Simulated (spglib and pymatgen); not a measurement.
# ErNiO3 in P2₁/c

Space group P2₁/c (No. 14); a = 5.1814 Å, b = 5.5590 Å, c = 9.0516 Å, α = γ = 90.00°, β = 124.87°

| atom | site | symmetry | x | y | z |
|---|---|---|---|---|---|
| Er | 4e | 1 | 0.2305 | 0.0759 | 0.2512 |
| Ni | 2b | -1 | 0.5000 | 0.5000 | 0.5000 |
| Ni | 2c | -1 | 0.0000 | 0.0000 | 0.5000 |
| O | 4e | 1 | 0.3530 | 0.4645 | 0.2450 |
| O | 4e | 1 | 0.7494 | 0.3113 | 0.0517 |
| O | 4e | 1 | 0.1303 | 0.2983 | 0.4435 |

Question: List all atoms of the conventional cell.

Answer: 20 atoms, in fractional coordinates:

```csv
atom,x,y,z
Er,0.2305,0.0759,0.2512
Er,0.2305,0.4241,0.7512
Er,0.7695,0.5759,0.2488
Er,0.7695,0.9241,0.7488
Ni,0.5000,0.0000,0.0000
Ni,0.5000,0.5000,0.5000
Ni,0.0000,0.0000,0.5000
Ni,0.0000,0.5000,0.0000
O,0.3530,0.0355,0.7450
O,0.3530,0.4645,0.2450
O,0.6470,0.5355,0.7550
O,0.6470,0.9645,0.2550
O,0.2506,0.6887,0.9483
O,0.2506,0.8113,0.4483
O,0.7494,0.1887,0.5517
O,0.7494,0.3113,0.0517
O,0.1303,0.2017,0.9435
O,0.1303,0.2983,0.4435
O,0.8697,0.7017,0.5565
O,0.8697,0.7983,0.0565
```

Structure: Materials Project mp-1189736, relaxed with DFT. By spglib and pymatgen, symprec 0.01 Å.
